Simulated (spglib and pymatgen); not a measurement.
Simulated powder pattern, Cu Kα, λ = 1.54184 Å (kinematic, ideal powder, no thermal factors, no anomalous dispersion; the 14 strongest lines at most, above 1 %, up to 2θ = 90°):

| 2θ (°) | I/Imax (%) |
|---|---|
| 14.80 | 13 |
| 15.08 | 19 |
| 16.81 | 69 |
| 27.01 | 13 |
| 30.29 | 100 |
| 38.04 | 23 |
| 40.18 | 58 |
| 41.36 | 11 |
| 46.37 | 36 |
| 46.82 | 27 |
| 53.26 | 22 |
| 57.05 | 8.4 |
| 63.00 | 11 |
| 74.28 | 9.2 |

Which structure gives this pattern?
A) Na3CrF6, P2₁/c (No. 14), a = 5.4120 Å, b = 5.6786 Å, c = 9.4474 Å, α = γ = 90.00°, β = 124.35°
B) Na3CrCl6, P-31c (No. 163), a = b = 6.7834 Å, c = 11.9739 Å, α = β = 90.00°, γ = 120.00°
C) Na2Cr3O9, P2₁/m (No. 11), a = 7.8378 Å, b = 5.9351 Å, c = 8.6026 Å, α = γ = 90.00°, β = 110.94°
D) Na3ErCl6, P2₁/c (No. 14), a = 6.7843 Å, b = 7.2194 Å, c = 12.0528 Å, α = γ = 90.00°, β = 123.42°

B, Na3CrCl6, P-31c (No. 163), a = b = 6.7834 Å, c = 11.9739 Å, α = β = 90.00°, γ = 120.00°

Other candidates: Na3ErCl6, DFT-relaxed, Materials Project mp-28542; Na3CrF6, DFT-relaxed, Materials Project mp-560929; Na2Cr3O9, DFT-relaxed, Materials Project mp-726718.

Coordinates from mp-28360 of the Materials Project (computed, not measured). Analysis: spglib and pymatgen, 0.01 Å.
